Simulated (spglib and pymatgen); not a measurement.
Simulated powder pattern, Co Kα, λ = 1.79026 Å (kinematic, ideal powder, no thermal factors, no anomalous dispersion; the 14 strongest lines at most, above 1 %, up to 2θ = 90°):

```csv
2θ (°),I/Imax (%)
13.05,71
13.13,63
28.66,41
29.48,100
29.58,96
32.44,73
37.58,55
37.67,51
42.24,60
42.26,64
44.32,67
44.40,54
44.47,54
44.55,59
```

**Question.** Pick the candidate that matches the pattern.
A) LiFe(SiO3)2, C222 (No. 21), a = 5.3720 Å, b = 9.3256 Å, c = 5.6402 Å, α = β = γ = 90.00°
B) Rb2Li14Tb3O14, Immm (No. 71), a = 7.4823 Å, b = 8.1911 Å, c = 13.1928 Å, α = β = γ = 90.00°
C) Rb2Li14Pb3O14, Immm (No. 71), a = 7.3841 Å, b = 8.0990 Å, c = 13.0477 Å, α = β = γ = 90.00°
D) RbLi7(SiO4)2, C2/m (No. 12), a = 15.7583 Å, b = 6.4096 Å, c = 7.8293 Å, α = γ = 90.00°, β = 90.52°

**Answer.** D, RbLi7(SiO4)2, C2/m (No. 12), a = 15.7583 Å, b = 6.4096 Å, c = 7.8293 Å, α = γ = 90.00°, β = 90.52°

Other candidates: Rb2Li14Tb3O14, DFT-relaxed, Materials Project mp-556675; Rb2Li14Pb3O14, DFT-relaxed, Materials Project mp-504810; LiFe(SiO3)2, DFT-relaxed, Materials Project mp-752617.

Structure: Materials Project mp-554752, relaxed with DFT. By spglib and pymatgen, symprec 0.01 Å.
